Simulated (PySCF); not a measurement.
Gas-phase reaction: 3 COS = CS2 + SO + 2 CO

Method: PySCF energies plus ideal-gas RRHO corrections (1 bar). Table values come from the NASA 1993 polynomials. † marks an energy on the PBE0/def2-TZVP geometry and frequencies; other levels use their own. MP2 freezes the core. Open shells (unrestricted): SO (multiplicity 3); the rest are closed-shell singlets. MP2 isn't extrapolated to the basis-set limit; its ΔH°(298 K) is 380.6 kJ in def2-SVP and 362.3 kJ in def2-TZVPP. The harmonic model lacks anharmonicity and excited electronic states, which grow with temperature; levels with a mode under 35 cm⁻¹ are left out. The table's entry may be an old estimate for SO (not checked at source).

| level | ΔH°(298 K), kJ | minus table | ΔG°(1800 K), kJ |
|---|---|---|---|
| table | 316.1 | - | 31.5 |
| BLYP/def2-TZVP† | 352.2 | 36.1 | 66.5 |
| MP2/def2-SVP† | 380.6 | 64.5 | 94.9 |
| PBE/def2-SVP | 450.8 | 134.7 | 167.6 |
| PBE/def2-TZVP† | 402.4 | 86.3 | 116.7 |
| PBE0/def2-QZVP† | 376.8 | 60.7 | 91.1 |
| ωB97X-V/def2-TZVP† | 345.2 | 29.1 | 59.5 |
